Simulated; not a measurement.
Job for Si(F)2(Br)(Me) (CH3BrF2Si), SMILES C[Si](F)(F)Br, PBE-D3(BJ)/def2-SVP.

Input for the program:
```yaml
crystal:
  periodic: [false, false, false]
  atoms:
    - {symbol: C, position_ang: [-1.58158580, -1.61144896, -0.00000000]}
    - {symbol: Si, position_ang: [0.06855376, -0.80247710, 0.00000000]}
    - {symbol: F, position_ang: [0.92778911, -1.24671161, 1.28719649]}
    - {symbol: F, position_ang: [0.92778910, -1.24671160, -1.28719650]}
    - {symbol: Br, position_ang: [-0.06855452, 1.39097066, 0.00000000]}
    - {symbol: H, position_ang: [-2.15253541, -1.31684526, 0.89261763]}
    - {symbol: H, position_ang: [-2.15253542, -1.31684526, -0.89261763]}
    - {symbol: H, position_ang: [-1.46596293, -2.70610042, -0.00000000]}
basis:
  gaussian:
    orbitals: def2-SVP
hamiltonian:
  xc: pbe
  dispersion: d3bj
relax: {f_tol: 0.002, max_steps: 200}
```

Log of the run:

```
WARN dft: RAYON_NUM_THREADS=1 ignored (pool sized by the plan → 1); use --threads N
Functional definition: PBE
integrals: 0.05 GiB planned
1169 factors; their error is unknown
mean field: 0.28 GiB planned
mean field evaluation 1: about -84403.1062 eV, gradient 6.4e1 eV
mean field evaluation 2: about -84390.0737 eV, gradient 1.0e2 eV
mean field evaluation 4: about -84411.4008 eV, gradient 6.1e0 eV
mean field evaluation 8: about -84411.3747 eV, gradient 1.5e-1 eV
mean field evaluation 16: about -84411.3748 eV, gradient 4.2e-5 eV
mean field -84411.37480105 eV, -3102.0608078536 hartree, gradient 4.2e-5 eV, S^2 0.000000; 0 other end points of the search recorded, 0 dependent functions left out
the calculation of the forces begins
reference -84411.37483312 eV, -3102.0608090321 hartree; 38, 38 occupied and 69, 69 virtual orbitals, 1169 factors
relax step   1: F+E_penalty+E_count = -84411.55080247 eV  Δ(F+E_penalty+E_count) = +0.000e0 eV  max|allowed force component| = 4.850e-1 eV/Å  Δτ_max = 0.0000 Å  (27 SCF iters, accepted)
these checks for a lower state are left out or cut short: starts, cluster_reference, orbital_swaps, neighbouring_geometries, increment
integrals: 0.05 GiB planned
1169 factors; their error is unknown
mean field: 0.28 GiB planned
mean field -84411.38971378 eV, -3102.0613558864 hartree, gradient 1.4e-5 eV, S^2 0.000000; 0 other end points of the search recorded, 0 dependent functions left out
the calculation of the forces begins
reference -84411.38974588 eV, -3102.0613570662 hartree; 38, 38 occupied and 69, 69 virtual orbitals, 1169 factors
relax step   2: F+E_penalty+E_count = -84411.56489017 eV  Δ(F+E_penalty+E_count) = -1.409e-2 eV  max|allowed force component| = 2.617e-1 eV/Å  Δτ_max = 0.0188 Å  (31 SCF iters, accepted)
these checks for a lower state are left out or cut short: starts, cluster_reference, orbital_swaps, neighbouring_geometries, increment
integrals: 0.05 GiB planned
1169 factors; their error is unknown
mean field: 0.28 GiB planned
mean field evaluation 32: about -84411.3936 eV, gradient 1.4e-5 eV
mean field -84411.39355521 eV, -3102.0614970565 hartree, gradient 1.4e-5 eV, S^2 0.000000; 0 other end points of the search recorded, 0 dependent functions left out
the calculation of the forces begins
reference -84411.39358732 eV, -3102.0614982365 hartree; 38, 38 occupied and 69, 69 virtual orbitals, 1169 factors
relax step   3: F+E_penalty+E_count = -84411.56832650 eV  Δ(F+E_penalty+E_count) = -3.436e-3 eV  max|allowed force component| = 6.394e-2 eV/Å  Δτ_max = 0.0111 Å  (31 SCF iters, accepted)
these checks for a lower state are left out or cut short: starts, cluster_reference, orbital_swaps, neighbouring_geometries, increment
integrals: 0.05 GiB planned
1169 factors; their error is unknown
mean field: 0.28 GiB planned
mean field -84411.39363371 eV, -3102.0614999413 hartree, gradient 1.4e-5 eV, S^2 0.000000; 0 other end points of the search recorded, 0 dependent functions left out
the calculation of the forces begins
reference -84411.39366580 eV, -3102.0615011205 hartree; 38, 38 occupied and 69, 69 virtual orbitals, 1169 factors
relax step   4: F+E_penalty+E_count = -84411.56843196 eV  Δ(F+E_penalty+E_count) = -1.055e-4 eV  max|allowed force component| = 6.429e-3 eV/Å  Δτ_max = 0.0027 Å  (31 SCF iters, accepted)
these checks for a lower state are left out or cut short: starts, cluster_reference, orbital_swaps, neighbouring_geometries, increment
integrals: 0.05 GiB planned
1169 factors; their error is unknown
mean field: 0.28 GiB planned
mean field -84411.39363994 eV, -3102.0615001702 hartree, gradient 2.7e-5 eV, S^2 0.000000; 0 other end points of the search recorded, 0 dependent functions left out
the calculation of the forces begins
reference -84411.39367203 eV, -3102.0615013495 hartree; 38, 38 occupied and 69, 69 virtual orbitals, 1169 factors
relax step   5: F+E_penalty+E_count = -84411.56843799 eV  Δ(F+E_penalty+E_count) = -6.025e-6 eV  max|allowed force component| = 1.983e-3 eV/Å  Δτ_max = 0.0009 Å  (20 SCF iters, accepted)
integrals: 0.05 GiB planned
1169 factors; their error is unknown
mean field: 0.28 GiB planned
mean field -84411.39363994 eV, -3102.0615001702 hartree, gradient 2.7e-5 eV, S^2 0.000000; 1 other end points of the search recorded, 0 dependent functions left out
the calculation of the forces begins
reference -84411.39367203 eV, -3102.0615013495 hartree; 38, 38 occupied and 69, 69 virtual orbitals, 1169 factors
Total energy: -84411.56847008 eV, -3102.0679250592 hartree
Atom 0 at    -1.587295    -1.614498    -0.000000 Å, force    -0.001983    -0.001926     0.000000 eV/Å
Atom 1 at     0.075162    -0.800834    -0.000000 Å, force     0.000066     0.000792    -0.000000 eV/Å
Atom 2 at     0.941041    -1.250800     1.301113 Å, force     0.000207    -0.000039    -0.000893 eV/Å
Atom 3 at     0.941041    -1.250800    -1.301113 Å, force     0.000207    -0.000039     0.000893 eV/Å
Atom 4 at    -0.070672     1.410765    -0.000000 Å, force     0.000255    -0.000305     0.000000 eV/Å
Atom 5 at    -2.161767    -1.316378     0.898885 Å, force     0.000228     0.000431     0.000040 eV/Å
Atom 6 at    -2.161767    -1.316378    -0.898885 Å, force     0.000228     0.000431    -0.000040 eV/Å
Atom 7 at    -1.472786    -2.717247    -0.000000 Å, force     0.000793     0.000656    -0.000000 eV/Å
Dipole moment:    -0.454234    -0.160108     0.000000 e Å
```

The calculation finished and met its thresholds.

Cost: very roughly 12 core-seconds.
